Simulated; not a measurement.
A set of related cells and their volume per atom.

Cell A: Si(CN2)2 (Pn-3m), 14 atoms in the cell; this is a cell whose start was taken from, or built on, an entry of a structure database, and that this text hasn't matched to a measured one, k-point mesh 6×6×6 on the run's own vectors.
```
C2N4Si
1.0
    6.68389     0.00000     0.00000
    0.00000     6.68389     0.00000
    0.00000     0.00000     6.68389
Si C N
2 4 8
Direct
  0.50000   0.50000   0.50000
  0.00000   0.00000   0.00000
  0.75000   0.25000   0.25000
  0.25000   0.25000   0.75000
  0.25000   0.75000   0.25000
  0.75000   0.75000   0.75000
  0.14565   0.85435   0.14565
  0.64565   0.64565   0.64565
  0.85435   0.14565   0.14565
  0.35435   0.35435   0.64565
  0.14565   0.14565   0.85435
  0.64565   0.35435   0.35435
  0.85435   0.85435   0.85435
  0.35435   0.64565   0.35435
```

Cell B: Si(CN2)2 (spinel, Fd-3m), 14 atoms in the cell; this is a structure built by hand that this text hasn't matched to a measured one, k-point mesh 8×8×8 on the run's own vectors.
```xyz
14
Lattice="0.0000 3.6276 3.6276 3.6276 0.0000 3.6276 3.6276 3.6276 0.0000" Properties=species:S:1:pos:R:3 pbc="T T T"
C      0.9069     0.9069     0.9069
C      2.7207     0.9069     2.7207
C      2.7207     2.7207     0.9069
C      0.9069     2.7207     2.7207
Si     5.4414     5.4414     5.4414
Si     3.6276     3.6276     3.6276
N      2.6213     2.6213     2.6213
N      4.6339     2.6213     4.6339
N      4.6339     4.6339     2.6213
N      2.6213     4.6339     4.6339
N      6.4477     6.4477     6.4477
N      4.4351     6.4477     4.4351
N      4.4351     4.4351     6.4477
N      6.4477     4.4351     4.4351
```

Cell C: Si(CN2)2 (Imma), 14 atoms in the cell; this is a structure built by hand that this text hasn't matched to a measured one; metallic (partly filled levels) with PBE, k-point mesh 8×8×8 on the run's own vectors.
```xyz
14
Lattice="-2.3947 -2.8110 3.9456 -2.3947 2.8110 3.9456 -4.7894 0.0000 0.0000" Properties=species:S:1:pos:R:3 pbc="T T T"
C     -3.5920     1.4055     1.9728
C     -5.9867     1.4055     1.9728
Si     0.0000     0.0000     0.0000
Si    -7.1841     0.0000     3.9456
C     -4.7894    -1.4055     3.1992
C     -4.7894     1.4055     4.6921
N     -5.9683     1.4055     4.1741
N     -3.6104     1.4055     4.1741
N     -2.3947     0.3481     2.0984
N     -4.7894    -0.3481     6.0440
N     -3.6104    -1.4055     3.7172
N     -5.9683    -1.4055     3.7172
N     -7.1841    -0.3481     5.7929
N     -4.7894     0.3481     1.8472
```

Computed with an electronic-structure code (plane waves, PAW), its PAW set soft_1. Each column's cells are at rest at that level. Cells are local rest points, mostly with their start's symmetry. The meshes named are those of the closing points.

Values (Å³):

```tsv
cell	PBE	r2SCAN (own geometry)
A	21.33	20.91
B	6.82	6.72
C	7.59	7.35
```

With PBE the value is lowest for B and highest for A. With r2SCAN (own geometry) the value is lowest for B and highest for A.

The program is an electronic-structure code.
